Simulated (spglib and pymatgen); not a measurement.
This cell was written in a non-standard basis with a shifted origin.

```yaml
crystal:
  lattice:
    - [-0.27220, -6.04433, -0.96701]
    - [-10.66050, -1.19920, 10.49639]
    - [-8.48568, -3.56840, 5.28102]
  atoms:
    - { symbol: Ag, position: [0.56324, 0.81850, 0.36504] }
    - { symbol: F, position: [0.10964, 0.09170, 0.81864] }
    - { symbol: F, position: [0.56324, 0.09170, 0.81864] }
    - { symbol: F, position: [0.10964, 0.63810, 0.27224] }
    - { symbol: F, position: [0.01684, 0.99890, 0.45784] }
    - { symbol: F, position: [0.01684, 0.54530, 0.91144] }
    - { symbol: F, position: [0.56324, 0.54530, 0.91144] }
    - { symbol: K, position: [0.56324, 0.56850, 0.36504] }
    - { symbol: K, position: [0.56324, 0.06850, 0.36504] }
    - { symbol: Mn, position: [0.56324, 0.31850, 0.36504] }
```

Problem. Find the space group, the conventional cell and the occupied Wyckoff positions.

Solution. Cubic, point group m-3m, Pearson symbol cF40; the primitive cell holds 10 atoms. Sites, in one of the equivalent choices of origin:

Space group Fm-3m (No. 225); a = b = c = 8.6652 Å, α = β = γ = 90.00°

```json
[
 {"atom": "K", "site": "8c", "symmetry": "-43m", "x": "0.2500", "y": "0.2500", "z": "0.2500"},
 {"atom": "Mn", "site": "4a", "symmetry": "m-3m", "x": "0.0000", "y": "0.0000", "z": "0.0000"},
 {"atom": "Ag", "site": "4b", "symmetry": "m-3m", "x": "0.5000", "y": "0.5000", "z": "0.5000"},
 {"atom": "F", "site": "24e", "symmetry": "4m.m", "x": "0.0000", "y": "0.0000", "z": "0.2268"}
]
```

The structure is the DFT-relaxed one (GGA, GGA+U or r2SCAN) of Materials Project entry mp-1112281. Worked out with spglib and pymatgen to 0.01 Å.
